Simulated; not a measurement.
# HgC2S2N2 (C2/m): the dielectric response by several routes

How strongly does HgC2S2N2 (C2/m) screen? Routes: perturbation theory, a sum over states and the RPA step of G0W0.

Program: an electronic-structure code. Level of theory: linear response on PBE, plane waves, PAW. Results are calculated unless marked as measured.

## 1. Starting point

It takes space group C2/m (No. 12, monoclinic). The conventional cell has a = 10.878 Å, b = 4.042 Å, c = 6.435 Å, α = 90.00°, β = 95.28°, γ = 90.00°. Nearest to Hg lie 2 S at 2.43 Å. C has 1 N at 1.18 Å and 1 S at 1.66 Å nearest. Nearest to S lie 1 C at 1.66 Å and 1 Hg at 2.43 Å. N has 1 C at 1.18 Å nearest. Farther neighbours and most contacts between anions are not listed.

Geometry: measured cell, ions relaxed with PBE. The runs that relaxed it are not among those shown. Spin-orbit coupling is left out unless a step names it.

## 2. Response to a homogeneous field

ε∞ sets how strongly the crystal screens. Perturbation theory gives it with local fields and without a sum over empty bands.

This step: dielectric response by perturbation theory, PBE, plane waves, PAW; PAW set soft_1.

input.yaml reads:

```yaml
crystal:
  lattice:
    - [5.439, -2.021, 0.0]
    - [5.439, 2.021, 0.0]
    - [-0.5921680587, 0.0, 6.4076955288]
  atoms:
    - { symbol: Hg, position: [0.0, 0.0, 0.0] }
    - { symbol: C, position: [0.2661513025, 0.2661513025, 0.2233405963] }
    - { symbol: C, position: [0.7338486975, 0.7338486975, 0.7766594037] }
    - { symbol: S, position: [0.1320101513, 0.1320101513, 0.3259806969] }
    - { symbol: S, position: [0.8679898487, 0.8679898487, 0.6740193031] }
    - { symbol: "N", position: [0.3633996325, 0.3633996325, 0.1569129335] }
    - { symbol: "N", position: [0.6366003675, 0.6366003675, 0.8430870665] }
kpoints:
  mp_grid: { grid: [6, 6, 4] }
hamiltonian:
  xc: pbe
  pseudopotentials: { kind: paw, paw: { folder: soft_1 } }
scf:
  occupations: { method: fixed }
dielectric: {}
```

The run is started by

```bash
$ dft run input.yaml --threads 3 --pin off --max-ram 92160MiB --backend cuda --events-out ev --progress --plain --runs-dir out --devices 1 --max-vram 13GiB
```

Numbers of over 12 decimals in the logs are rounded to 6 here.

Log:

```text
GPUs: using 1 of 1 available (devices: 1).
Engine: dft, x86_64-unknown-linux-gnu
Pseudopotentials: kind: paw
Pseudopotential: Hg, paw, valence charge 20, recommended cutoff 420 eV (normal), soft_1/Hg.paw
Pseudopotential: C, paw, valence charge 4, recommended cutoff 420 eV (normal), soft_1/C.paw
Pseudopotential: S, paw, valence charge 6, recommended cutoff 420 eV (normal), soft_1/S.paw
Pseudopotential: N, paw, valence charge 5, recommended cutoff 420 eV (normal), soft_1/N.paw
Functional definition: PBE
  parameter kappa = 0.804
  parameter beta = 0.066725
  exchange = pbe_x(kappa = kappa, mu = beta*pi^2/3)
  correlation = pbe_c(beta = beta)
device memory: the entry about to start is reckoned to put 2.4 GiB on a device that reports 65.3 GiB free (of which the cap on the GPU budget leaves the run 13.0 GiB)
GPU FFT provider: cuFFT
GPU libraries: cuBLAS 13.8.2, cuFFT 12.4.0, cuSOLVER 12.3.4
Crystal: 7 atoms, lattice volume = 140.870 Å³
Basis set: ecut = 420 eV, 2761 PW (Γ), exchange–correlation on 80×80×90 points (8 copies of the dense FFT grid, shifted against one another)
Bands: 32, of which v1, the nominal top of the filled ones, is band 25 counted from 1 (24 counted from 0)
Symmetry: 4 space group operations
k-points: 76 of 144 (irreducible under 1 space group operation, time reversal used)
Non-local potential: Hg, projectors of the file, l = 0: 3, l = 1: 2, l = 2: 2, l = 3: 1
Non-local potential: C, projectors of the file, l = 0: 2, l = 1: 2, l = 2: 1
Non-local potential: S, projectors of the file, l = 0: 2, l = 1: 2, l = 2: 1
Non-local potential: N, projectors of the file, l = 0: 2, l = 1: 2, l = 2: 1
PAW form: soft (Blöchl's): semilocal exchange-correlation on the pseudo side does not see the compensation charge
PAW one-centre angular grid: Hg, 590 points (default); XC on 64 Gauss nodes
PAW one-centre angular grid: C, 110 points (default); XC on 64 Gauss nodes
PAW one-centre angular grid: S, 110 points (default); XC on 64 Gauss nodes
PAW one-centre angular grid: N, 110 points (default); XC on 64 Gauss nodes
Initial density: superposition of atomic densities (chi_scale 0.1, normalization cell, long waves kept (reshape's long-wave potential 0.21 eV rms))
Initial wavefunctions: pseudopotential atomic-orbital guess
GPU buffer pool allocated for 72000 grid points (all kernels)
GPU transforms: local potential and band sums: pruned to the plane-wave sphere, on 40×40×45
Functional: x = pbe(κ = 0.804, μ = 0.219515), c = pbe(β = 0.066725)
SCF iter   1: F=—  HF=-16889.567582 eV  |F-HF|=—  |Δ(HF+E_count)|=         —  Δρ=7.43e-2  dr2=7.16e0  ethr=3.10e-3  ⟨swp⟩=5.0  Hψ=10087  notcnv=0  defer=301
preconditioner: auto → Resta (q_TF=auto, 2.296 Å⁻¹)  ε∞=4.0  [insulator: Δε(μ)=2.066 eV  Ē_g=11.703 eV  n_scr=24 (ndim 8)  ℏωp=20.3 eV  f_vac=0.054  ε∞_Penn≈4.0]
SCF iter   2: F=—  HF=-16887.648840 eV  |F-HF|=—  |Δ(HF+E_count)|=    1.92e0  Δρ=3.59e-2  dr2=1.13e0  ethr=3.10e-3  ⟨swp⟩=3.0  Hψ=5283  notcnv=0  defer=311
SCF iter   3: F=—  HF=-16887.386770 eV  |F-HF|=—  |Δ(HF+E_count)|=   2.62e-1  Δρ=1.50e-2  dr2=3.68e-1  ethr=2.27e-3  ⟨swp⟩=2.0  Hψ=4762  notcnv=0  defer=351
SCF iter   4: F=—  HF=-16887.316731 eV  |F-HF|=—  |Δ(HF+E_count)|=   7.00e-2  Δρ=4.88e-3  dr2=2.88e-2  ethr=7.36e-4  ⟨swp⟩=2.0  Hψ=4049  notcnv=0  defer=380
SCF iter   5: F=—  HF=-16887.318129 eV  |F-HF|=—  |Δ(HF+E_count)|=   1.40e-3  Δρ=1.28e-3  dr2=3.43e-3  ethr=5.76e-5  ⟨swp⟩=2.5  Hψ=3901  notcnv=0  defer=380
SCF iter   6: F=—  HF=-16887.320727 eV  |F-HF|=—  |Δ(HF+E_count)|=   2.60e-3  Δρ=3.23e-4  dr2=1.80e-4  ethr=6.87e-6  ⟨swp⟩=2.0  Hψ=3622  notcnv=0  defer=380
SCF iter   7: F=—  HF=-16887.320910 eV  |F-HF|=—  |Δ(HF+E_count)|=   1.83e-4  Δρ=6.58e-5  dr2=8.14e-6  ethr=3.61e-7  ⟨swp⟩=2.0  Hψ=3983  notcnv=0  defer=377
SCF iter   8: F=—  HF=-16887.321083 eV  |F-HF|=—  |Δ(HF+E_count)|=   1.73e-4  Δρ=1.69e-5  dr2=5.94e-7  ethr=1.63e-8  ⟨swp⟩=2.0  Hψ=3718  notcnv=0  defer=235
SCF iter   9: F=—  HF=-16887.321084 eV  |F-HF|=—  |Δ(HF+E_count)|=   1.32e-6  Δρ=4.24e-6  dr2=3.08e-8  ethr=1.19e-9  ⟨swp⟩=2.0  Hψ=3725  notcnv=0  defer=247
SCF iter  10: F=—  HF=-16887.321084 eV  |F-HF|=—  |Δ(HF+E_count)|=   3.71e-8  Δρ=2.42e-6  dr2=8.85e-9  ethr=6.17e-11  ⟨swp⟩=2.0  Hψ=4133  notcnv=0  defer=249
SCF iter  11: F=—  HF=-16887.321084 eV  |F-HF|=—  |Δ(HF+E_count)|=  3.38e-10  Δρ=5.05e-7  dr2=4.28e-10  ethr=1.77e-11  ⟨swp⟩=2.0  Hψ=4117  notcnv=0  defer=248
SCF iter  12: F=—  HF=-16887.321084 eV  |F-HF|=—  |Δ(HF+E_count)|=   1.09e-9  Δρ=2.70e-7  dr2=1.27e-10  ethr=1.00e-12  ⟨swp⟩=11.8  Hψ=10858  notcnv=0
SCF iter  13: F=-16887.321084 eV  HF=-16887.321084 eV  |F-HF|=3.64e-12  |Δ(HF+E_count)|=  1.67e-10  Δρ=1.13e-7  dr2=2.32e-11  ethr=1.00e-12  ⟨swp⟩=2.6  Hψ=4686  notcnv=0
SCF 1 converged in 13 iterations: F = -16887.321084 eV  dr2 = 2.32e-11
  greatest PAW one-centre occupation: 1.000 electrons in one spin orbital (limit 2), on the Hg atom at site 0 (counted from 0), in its partial waves of l = 0
the response reads at least the filled bands of the reference SCF and the lowest empty band at each k-point, and that SCF's band table does not vouch for those bands. The notice of the band table in this run's record says why
device memory: the entry about to start is reckoned to put 0.6 GiB on a device that reports 60.9 GiB free (of which the cap on the GPU budget leaves the run 12.9 GiB)
NSCF: frozen V_eff on 1 k-points
device memory: the entry about to start is reckoned to put 0.6 GiB on a device that reports 61.0 GiB free (of which the cap on the GPU budget leaves the run 12.9 GiB)
NSCF: frozen V_eff on 1 k-points
device memory: the entry about to start is reckoned to put 0.6 GiB on a device that reports 61.0 GiB free (of which the cap on the GPU budget leaves the run 12.9 GiB)
NSCF: frozen V_eff on 1 k-points
device memory: the entry about to start is reckoned to put 0.1 GiB (of the 0.2 GiB reckoned in all, the device holds 0.1 GiB already) on a device that reports 61.0 GiB free (of which the cap on the GPU budget leaves the run 12.9 GiB)
device memory: the entry about to start is reckoned to put 2.3 GiB (of the 2.4 GiB reckoned in all, the device holds 0.1 GiB already) on a device that reports 60.9 GiB free (of which the cap on the GPU budget leaves the run 12.9 GiB)
DFPT response loops at Γ: preconditioner auto → Resta (q_TF=auto, 2.296 Å⁻¹)  ε∞=5.2 (no band partly filled); β = 1.00, the filter's whole step (`scf.mixing.beta` (0.50) is not read by the response loops at its default; to damp them type it under 1.00, their step now; it binds the ground state too); Broyden in place of MSR1
── the response to a field inside a basis, on 6×6×4 k-points: an SCF that follows is theirs, and a resumed run solves both again ──
device memory: the entry about to start is reckoned to put 0.4 GiB on a device that reports 75.3 GiB free (of which the cap on the GPU budget leaves the run 12.9 GiB)
GPU FFT provider: cuFFT
GPU libraries: cuBLAS 13.8.2, cuFFT 12.4.0, cuSOLVER 12.3.4
Bands: 26, of which v1, the nominal top of the filled ones, is band 25 counted from 1 (24 counted from 0)
k-points: 42 of 144
Initial density: handed on by an earlier stage of this run
Initial wavefunctions: pseudopotential atomic-orbital guess (no wavefunctions were taken with the density)
GPU buffer pool allocated for 72000 grid points (all kernels)
GPU transforms: band sums: pruned to the plane-wave sphere, on 40×40×45
Eigensolver: Dense (42 Hₖ)
SCF iter   1: F=—  HF=-16887.298209 eV  |F-HF|=—  |Δ(HF+E_count)|=         —  Δρ=1.79e-4  dr2=8.16e-6  ethr=1.00e-1
preconditioner: auto → Resta (q_TF=auto, 2.296 Å⁻¹)  ε∞=6.1  [insulator: Δε(μ)=2.308 eV  Ē_g=8.969 eV  n_scr=24 (ndim 8)  ℏωp=20.3 eV  f_vac=0.118  ε∞_Penn≈6.1]
SCF iter   2: F=—  HF=-16887.298220 eV  |F-HF|=—  |Δ(HF+E_count)|=   1.12e-5  Δρ=9.37e-5  dr2=2.35e-6  ethr=1.63e-8
SCF iter   3: F=—  HF=-16887.298225 eV  |F-HF|=—  |Δ(HF+E_count)|=   4.87e-6  Δρ=2.03e-5  dr2=4.82e-7  ethr=4.69e-9
SCF iter   4: F=-16887.298225 eV  HF=-16887.298225 eV  |F-HF|=9.14e-9  |Δ(HF+E_count)|=   1.90e-8  Δρ=4.42e-6  dr2=3.15e-8  ethr=9.64e-10
SCF 1 converged in 4 iterations: F = -16887.298225 eV  dr2 = 3.15e-8
device memory: the entry about to start is reckoned to put 0.1 GiB (of the 0.2 GiB reckoned in all, the device holds 0.1 GiB already) on a device that reports 76.3 GiB free (of which the cap on the GPU budget leaves the run 12.8 GiB)
device memory: the entry about to start is reckoned to put 2.5 GiB on a device that reports 75.0 GiB free (of which the cap on the GPU budget leaves the run 12.7 GiB)
DFPT response loops at Γ: preconditioner auto → Resta (q_TF=auto, 2.296 Å⁻¹)  ε∞=5.1 (no band partly filled); β = 1.00, the filter's whole step (`scf.mixing.beta` (0.50) is not read by the response loops at its default; to damp them type it under 1.00, their step now; it binds the ground state too); Broyden in place of MSR1
SCF converged after 13 iterations
Free energy (F): -16887.321084 eV
Harris-Foulkes:  -16887.321084 eV  (|F-HF|=3.64e-12)
Internal energy: -16887.321084 eV  (E = F + TS)
E sigma→0 (E₀):  -16887.321084 eV
Fermi energy:    3.100458 eV
--- Per-component energies (eV) ---
  E_band       = -707.307796
  E_kinetic    = 1205.379161
  E_local      = -5537.292548  (includes V_loc(G=0)·N_el)
  E_nonlocal   = 274.753335
  E_hartree    = 2274.978811
  E_xc         = -592.439510
  E_vxc        = -669.261257  (∫ρ·V_xc dr)
  E_paw        = -11630.681964  (= ΣΔE_a)
  E_vpaw       = -530.846373  (= ΣTr[D̂ρ^β])
  E_aug_tail   = 0.002217  (compensation charges beyond the density's cutoff)
  E_ewald      = -2882.020586
  E_smearing   = -0.000000  (= −TS)
  E_closure    = 0.000000  (closes the sum)
  Σ components = -16887.321084   (vs F -16887.321084, Δ=0.00e0)
--- Band table (eV; the first three rows and the last of 76) ---
  k-point 0: bands = [... 21 lower, 1.2391, 2.1136, 2.3348, 2.9712, 5.3104, 7.2753, 7.5184, 8.3312, ... 3 higher]
  k-point 1: bands = [... 21 lower, 1.3583, 2.0809, 2.3318, 2.9776, 5.7054, 7.4618, 7.5710, 8.4277, ... 3 higher]
  k-point 2: bands = [... 21 lower, 1.4888, 2.0298, 2.3297, 2.9830, 6.1424, 7.4467, 7.9497, 8.5685, ... 3 higher]
  k-point 75: bands = [... 21 lower, 1.8115, 1.9040, 2.9633, 2.9819, 5.9601, 7.7101, 7.8329, 8.2045, ... 3 higher]
--- Dielectric response (ions clamped): 3 representative field directions + reference, inside a basis on a mesh of 144 k-points (Σ response iterations 21) ---
  ε∞ (high-frequency dielectric tensor):
        5.430404     0.000000     0.194435
        0.000000     2.752765     0.000000
        0.194435     0.000000     3.459487
  Born effective charges Z* (e; rows j = field, columns β = displacement):
    site 0:
         2.81609   -0.00000    0.28052
         0.00000    1.90338    0.00000
         0.15195    0.00000    1.55996
    site 1:
         2.07410   -0.00000   -0.95830
        -0.00000   -0.05374    0.00000
        -0.25411    0.00000    0.06195
    site 2:
         2.07410   -0.00000   -0.95830
        -0.00000   -0.05374    0.00000
        -0.25411    0.00000    0.06195
    site 3:
        -1.39510    0.00000    0.10261
        -0.00000    0.00401   -0.00000
        -0.03388   -0.00000   -0.25934
    site 4:
        -1.39510    0.00000    0.10261
        -0.00000    0.00401   -0.00000
        -0.03388   -0.00000   -0.25934
    site 5:
        -2.08704    0.00000    0.71543
         0.00000   -0.90197   -0.00000
         0.21202   -0.00000   -0.58259
    site 6:
        -2.08704    0.00000    0.71543
         0.00000   -0.90197   -0.00000
         0.21202   -0.00000   -0.58259
  Z* charge neutrality: 5.143e-3 e pre-enforcement
  solved inside a basis spanned on kpoints, on 6×6×4 k-points, its susceptibility summed on 10×10×6: ε∞ is read to err by 1.6e-2, Z* by 2.3e-2 e (field_mesh: kpoints solves on kpoints); Z* is corrected for what the basis lacks
```

Wall time 48 s (1 × NVIDIA H100 80GB HBM3 (shared by 6 runs) with 3 threads of AMD EPYC 7R13 (Zen 3), shared host); peak memory 2.3 GiB.

This step gave:

```
stated error of ε∞ : 0.016
```

One over ε∞ averages 0.28, near the quarter of exact exchange in PBE0.

High-frequency dielectric tensor:

```
5.43 0.00 0.19
0.00 2.75 0.00
0.19 0.00 3.46
```

Born effective charge (e), principal values of the symmetric part by kind of site:

```csv
atom,atoms with these values,low,middle,high,mean
Hg1,1,1.52,1.90,2.85,2.09
C2,2,-0.11,-0.05,2.24,0.69
S4,2,-1.40,-0.26,0.00,-0.55
N6,2,-2.22,-0.90,-0.45,-1.19
```

In full for S4:

```
-1.40  0.00  0.10
 0.00  0.00  0.00
-0.03  0.00 -0.26
```

## 3. Independent-particle spectrum

The independent-particle spectrum shows where the oscillator strength lies, before excitons and local fields.

This step: independent-particle optics on PBE, plane waves, PAW; PAW set soft_1.

input.yaml, as its differences from that of step 2:

```diff
@@ -20,2 +20,4 @@
   occupations: { method: fixed }
-dielectric: {}
+  n_extra_bands: 96
+output:
+  optics: { e_range: [0, 25], de: 0.1, sigma: 0.2 }
```

Log:

```text
[...]
GPUs: using 1 of 1 available (devices: 1).
[...]
GPU FFT provider: cuFFT
GPU libraries: cuBLAS 13.8.2, cuFFT 12.4.0, cuSOLVER 12.3.4
Crystal: 7 atoms, lattice volume = 140.870 Å³
Basis set: ecut = 420 eV, 2761 PW (Γ)
Bands: 121, of which v1, the nominal top of the filled ones, is band 25 counted from 1 (24 counted from 0)
Symmetry: 4 space group operations
[...]
k-points: 47 of 144
[...]
GPU buffer pool allocated for 72000 grid points (all kernels)
[...]
SCF iter   1: F=—  HF=-16889.568625 eV  |F-HF|=—  |Δ(HF+E_count)|=         —  Δρ=7.41e-2  dr2=7.18e0  ethr=3.10e-3  ⟨swp⟩=4.2  Hψ=20417  notcnv=0  defer=4377
[...]
SCF iter  14: F=-16887.321145 eV  HF=-16887.321145 eV  |F-HF|=7.28e-12  |Δ(HF+E_count)|=  3.64e-12  Δρ=4.06e-8  dr2=4.29e-12  ethr=1.00e-12  ⟨swp⟩=14.1  Hψ=47268  notcnv=0
SCF 1 converged in 14 iterations: F = -16887.321145 eV  dr2 = 4.29e-12
[...]
Optics k sum: 0 of 47 k-points
Optics k sum: 3 of 47 k-points
[...]
Optics k sum: 47 of 47 k-points
[...]
SCF converged after 14 iterations
Free energy (F): -16887.321145 eV
[...]
Internal energy: -16887.321145 eV  (E = F + TS)
E sigma→0 (E₀):  -16887.321145 eV
Fermi energy:    3.100467 eV
[...]
--- Band table (eV; the first three rows and the last of 47) ---
  k-point 0: bands = [... 21 lower, 1.2392, 2.1136, 2.3348, 2.9712, 5.3104, 7.2754, 7.5184, 8.3312, ... 92 higher]
  k-point 1: bands = [... 21 lower, 1.3583, 2.0809, 2.3318, 2.9776, 5.7054, 7.4619, 7.5710, 8.4277, ... 92 higher]
  k-point 2: bands = [... 21 lower, 1.4888, 2.0298, 2.3297, 2.9830, 6.1424, 7.4468, 7.9497, 8.5686, ... 92 higher]
  k-point 46: bands = [... 21 lower, 1.8115, 1.9040, 2.9633, 2.9819, 5.9601, 7.7101, 7.8329, 8.2045, ... 92 higher]
```

Elapsed: 36 s, on 1 × NVIDIA H100 80GB HBM3 (shared by 6 runs) with 3 threads; peak memory 2.4 GiB.

Numbers from this step:

| Quantity | Value |
| --- | --- |
| ε∞ without local fields (xx, yy, zz) | 6.741, 3.112, 4.475 |
| electrons in the f-sum (xx, yy, zz) | 39.61, 37.44, 38.18 |
| bands in the explicit sum (the static value is completed to all bands) | 121 |

The sum gives ε∞ = 6.74, 3.11 and 4.47 without local fields.

[end of part 1 of 2]

[Paths, hosts, dates, memory and timing lines, banners, echoed tables and standing remarks are left out of the program output.]

[Logs are printed without paths, hosts, clocks, repeated set-up lines and the standing remarks that a program may print on its own settings, such as how far it seeks lower states.]

[Runs of the session that timed out or met a known fault of the program may be left out.]

[Cells called generated may have been cut or substituted from an entry of the Crystallography Open Database or the Materials Project.]

[Hosts, paths, dates, database ids (printed as entryN), source tags and the programs' standing remarks are cut or masked in the printed files.]
